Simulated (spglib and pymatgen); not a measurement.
**HoInRh in P-62m**

Space group P-62m (No. 189); a = b = 7.437 Å, c = 3.916 Å, α = β = 90.00°, γ = 120.00°

```
atom  site  symmetry       x       y       z
----  ----  --------  ------  ------  ------
Ho      3g       m2m  0.5939  0.5939  0.5000
In      3f       m2m  0.2567  0.2567  0.0000
Rh      2c      -6..  0.3333  0.6667  0.0000
Rh      1b      -62m  0.0000  0.0000  0.5000
```

How many optical modes are there at Γ, of which symmetry, and which show in IR and Raman spectra?

Point group -6m2, 9 atoms in the primitive cell, 27 modes. Γ = 2A1' + 2A2' + 7E' + A1'' + 4A2'' + 2E''. Acoustic: E' + A2''. IR active: 6E' + 3A2''. Raman active: 2A1' + 6E' + 2E''. Silent: 2A2' + A1''. (Labels as in phonopy's character tables, standard setting.)

Coordinates from mp-11104 of the Materials Project (computed, not measured). Worked out with spglib and pymatgen to 0.01 Å.
